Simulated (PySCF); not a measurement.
Gas-phase reaction: 2 GeF2 + F2 + H2 → 2 GeHF3

Method: PySCF energies plus ideal-gas RRHO corrections (1 bar). † marks an energy on the PBE0/def2-TZVP geometry and frequencies; other levels use their own. MP2 freezes the core. 6-31G* has spherical d functions here. All species are closed-shell singlets. B3LYP is the form with VWN-RPA correlation. Ge: all electrons, no relativistic terms. GeHF3: computed as isolated molecules; such fragments, hydroxides, amides, oligomers or adducts are transient or little studied in the gas. MP2 isn't extrapolated to the basis-set limit; its ΔH°(298 K) is -810.0 kJ in def2-SVP and -814.0 kJ in def2-TZVPP. The harmonic model lacks anharmonicity and excited electronic states, which grow with temperature; levels with a mode under 35 cm⁻¹ are left out.

| level | ΔE electronic, kJ | ΔH°(298 K), kJ | ΔS°(298 K), J/K | ΔG°(1800 K), kJ |
|---|---|---|---|---|
| B3LYP/6-31G* | -668 | -652 | -285 | -150 |
| BLYP/def2-TZVP† | -619 | -602 | -285 | -102 |
| HF/def2-TZVP† | -847 | -830 | -285 | -329 |
| M06-2X/def2-TZVP† | -814 | -797 | -285 | -296 |
| MP2/def2-TZVPP† | -831 | -814 | -285 | -313 |
| PBE/def2-SVP | -685 | -669 | -284 | -172 |
| PBE/def2-TZVP† | -674 | -657 | -285 | -157 |
| PBE0/def2-QZVP† | -753 | -736 | -285 | -236 |
ΔH° is lowest at HF/def2-TZVP† and highest at BLYP/def2-TZVP†. No reference value is set beside these.
